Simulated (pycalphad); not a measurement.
All values are pycalphad results on the COST 507 light-alloy database (1999) (1 atm), not direct measurements. The data set is of 1999 and partly superseded. Diffusion is slow at the low end, where real alloys seldom reach equilibrium.

Molar enthalpy of Al-1.16Cu-13.19Li (at.%) in equilibrium (SER reference):

```json
[
 {"T (K)": "1100", "H (kJ/mol)": "29.73", "phases": "LIQUID"},
 {"T (K)": "1060", "H (kJ/mol)": "28.48", "phases": "LIQUID"},
 {"T (K)": "1020", "H (kJ/mol)": "27.23", "phases": "LIQUID"},
 {"T (K)": "980", "H (kJ/mol)": "25.98", "phases": "LIQUID"},
 {"T (K)": "940", "H (kJ/mol)": "24.73", "phases": "LIQUID"},
 {"T (K)": "920", "H (kJ/mol)": "24.10", "phases": "LIQUID"},
 {"T (K)": "900", "H (kJ/mol)": "19.54", "phases": "LIQUID + FCC_A1"},
 {"T (K)": "860", "H (kJ/mol)": "14.34", "phases": "FCC_A1 + LIQUID"},
 {"T (K)": "820", "H (kJ/mol)": "10.56", "phases": "FCC_A1 + ALCULI_T2"},
 {"T (K)": "800", "H (kJ/mol)": "9.83", "phases": "FCC_A1 + ALCULI_T2"},
 {"T (K)": "780", "H (kJ/mol)": "9.14", "phases": "FCC_A1 + ALCULI_T2"},
 {"T (K)": "740", "H (kJ/mol)": "7.64", "phases": "FCC_A1 + ALCULI_T2 + ALLI"},
 {"T (K)": "700", "H (kJ/mol)": "6.13", "phases": "FCC_A1 + ALCULI_T2 + ALLI"},
 {"T (K)": "660", "H (kJ/mol)": "4.69", "phases": "FCC_A1 + ALCULI_T2 + ALLI"},
 {"T (K)": "620", "H (kJ/mol)": "3.31", "phases": "FCC_A1 + ALLI + ALCULI_T2"},
 {"T (K)": "580", "H (kJ/mol)": "1.99", "phases": "FCC_A1 + ALLI + ALCULI_T2"},
 {"T (K)": "540", "H (kJ/mol)": "0.71", "phases": "FCC_A1 + ALLI + ALCULI_T2"},
 {"T (K)": "500", "H (kJ/mol)": "-0.53", "phases": "FCC_A1 + ALLI + ALCULI_T2"},
 {"T (K)": "460", "H (kJ/mol)": "-1.73", "phases": "FCC_A1 + ALLI + ALCULI_T2"},
 {"T (K)": "420", "H (kJ/mol)": "-2.89", "phases": "FCC_A1 + ALLI + ALCULI_T2"}
]
```

Cooling from 920 K to 820 K, across the freezing range, releases 13.5 kJ/mol, or 547 J/g. The slope is 31 J/(mol K) in the liquid and 36 J/(mol K) just below the solidus, where it includes any heat of precipitation. Liquidus 912 K, solidus 836 K. Changes were sought between steps of 20 K, so a narrower field can be missed.

Database names, with the compositions (at.%) that they take in these runs: ALCULI_T2: Al 57 Li 32 Cu 11; ALLI: Al 53 Li 46. FCC_A1 is fcc.
